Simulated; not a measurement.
DFT, PBE, plane waves, the program's default PAW files: Rb2ScTlCl6, supercell, atoms displaced (from the phase in space group 225, mp-1114003) (Cl6ScRb2Tl), 10 atoms. Basis and mesh were picked for this test and aren't claimed converged.

```yaml
cell: 7.86, 7.86, 7.86 Å; 60, 60, 60°
distance_to_the_nearest_atom: 2.43 to 3.88 Å
task: single point
k mesh: 4×4×4
hamiltonian.xc: pbe
kind_of_files: paw
scf.occupations.method: fermi_dirac
scf.occupations.width: 0.05 eV
output.forces: true
binding of workers (--pin): off
k-point pools (--kpoint-pools): 1
memory maximum (--max-ram): 8GiB
accuracy: medium (default)
basis.precision: auto (default)
basis.xc_grid: 2 (default)
scf.eigensolver.kind: auto (default)
scf.mixing.algorithm: auto (default)
scf.mixing.preconditioner: auto (default)
scf.convergence.dr2_threshold: 3.43867e-07 (default)
scf.lower_state_search: light (default)
k-points after symmetry: 36
bands_at_the_start: 52
electrons: 84
plane waves at Γ: 6735
cutoff (eV): 420
FFT grid: 54×54×54
symmetry_operations: 1
```

One run each. The counts of a restarted run leave out the earlier run.

All on 4 threads. Base settings, kept where nothing else is said: earlier_run = none (default) (scf.initial_density.chi_scale, scf.initial_density.normalization, checkpoint.read, checkpoint.density_extrapolation, kpoints.initial_grid not set). The settings tried:
- checkpoint.read = first.ck, earlier_run = first_atom_moved_ang=0 orbitals_saved=false hamiltonian.xc=lda
- checkpoint.read = first.ck, earlier_run = first_atom_moved_ang=0 orbitals_saved=false kpoints.mp_grid.grid=2×2×2
- checkpoint.read = first.ck, earlier_run = first_atom_moved_ang=0.03 orbitals_saved=true, checkpoint.density_extrapolation = none
- checkpoint.read = first.ck, earlier_run = first_atom_moved_ang=0 orbitals_saved=false scf.convergence.dr2_threshold=0.001
- scf.initial_density.chi_scale = 0, scf.initial_density.normalization = cell
- checkpoint.read = first.ck, earlier_run = first_atom_moved_ang=0.1 orbitals_saved=false, checkpoint.density_extrapolation = none
- scf.initial_density.chi_scale = 0.1
- checkpoint.read = first.ck, earlier_run = first_atom_moved_ang=0 orbitals_saved=true scf.convergence.dr2_threshold=0.001
- checkpoint.read = first.ck, earlier_run = first_atom_moved_ang=0.03 orbitals_saved=false
- the base settings
- checkpoint.read = first.ck, earlier_run = first_atom_moved_ang=0.1 orbitals_saved=false, checkpoint.density_extrapolation = follow_atoms
- checkpoint.read = first.ck, earlier_run = first_atom_moved_ang=0.1 orbitals_saved=false
- checkpoint.read = first.ck, earlier_run = first_atom_moved_ang=0.3 orbitals_saved=false
- kpoints.initial_grid = auto

Task: Which settings need the fewest SCF iterations (all cycles of the run, searches included), which the most, and do any fail to converge?

Result: Fewest SCF iterations (all cycles of the run, searches included), with those close behind: checkpoint.read = first.ck, earlier_run = first_atom_moved_ang=0 orbitals_saved=false scf.convergence.dr2_threshold=0.001 (2); checkpoint.read = first.ck, earlier_run = first_atom_moved_ang=0 orbitals_saved=true scf.convergence.dr2_threshold=0.001 (2); checkpoint.read = first.ck, earlier_run = first_atom_moved_ang=0 orbitals_saved=false kpoints.mp_grid.grid=2×2×2 (5). Most among those that reach the base run's result: kpoints.initial_grid = auto (11); checkpoint.read = first.ck, earlier_run = first_atom_moved_ang=0.1 orbitals_saved=false, checkpoint.density_extrapolation = none (9); scf.initial_density.chi_scale = 0.1 (9); checkpoint.read = first.ck, earlier_run = first_atom_moved_ang=0 orbitals_saved=false hamiltonian.xc=lda (8); checkpoint.read = first.ck, earlier_run = first_atom_moved_ang=0.03 orbitals_saved=true, checkpoint.density_extrapolation = none (8); scf.initial_density.chi_scale = 0, scf.initial_density.normalization = cell (8). All converged.

```tsv
setting	SCF iterations (all cycles of the run, searches included)	applications of H to a band	end
checkpoint.read = first.ck, earlier_run = first_atom_moved_ang=0 orbitals_saved=false scf.convergence.dr2_threshold=0.001	2	22071	converged
checkpoint.read = first.ck, earlier_run = first_atom_moved_ang=0 orbitals_saved=true scf.convergence.dr2_threshold=0.001	2	13684	converged
checkpoint.read = first.ck, earlier_run = first_atom_moved_ang=0 orbitals_saved=false kpoints.mp_grid.grid=2×2×2	5	28637	converged
the base settings	6	28618	converged
checkpoint.read = first.ck, earlier_run = first_atom_moved_ang=0.03 orbitals_saved=false	6	30037	converged
checkpoint.read = first.ck, earlier_run = first_atom_moved_ang=0.1 orbitals_saved=false	7	31554	converged
checkpoint.read = first.ck, earlier_run = first_atom_moved_ang=0.3 orbitals_saved=false	7	34855	converged
checkpoint.read = first.ck, earlier_run = first_atom_moved_ang=0.1 orbitals_saved=false, checkpoint.density_extrapolation = follow_atoms	7	31554	converged
scf.initial_density.chi_scale = 0, scf.initial_density.normalization = cell	8	33644	converged
checkpoint.read = first.ck, earlier_run = first_atom_moved_ang=0.03 orbitals_saved=true, checkpoint.density_extrapolation = none	8	32365	converged
checkpoint.read = first.ck, earlier_run = first_atom_moved_ang=0 orbitals_saved=false hamiltonian.xc=lda	8	39111	converged
scf.initial_density.chi_scale = 0.1	9	38611	converged
checkpoint.read = first.ck, earlier_run = first_atom_moved_ang=0.1 orbitals_saved=false, checkpoint.density_extrapolation = none	9	37289	converged
kpoints.initial_grid = auto	11	33206	converged
```

Keys are those of the program.
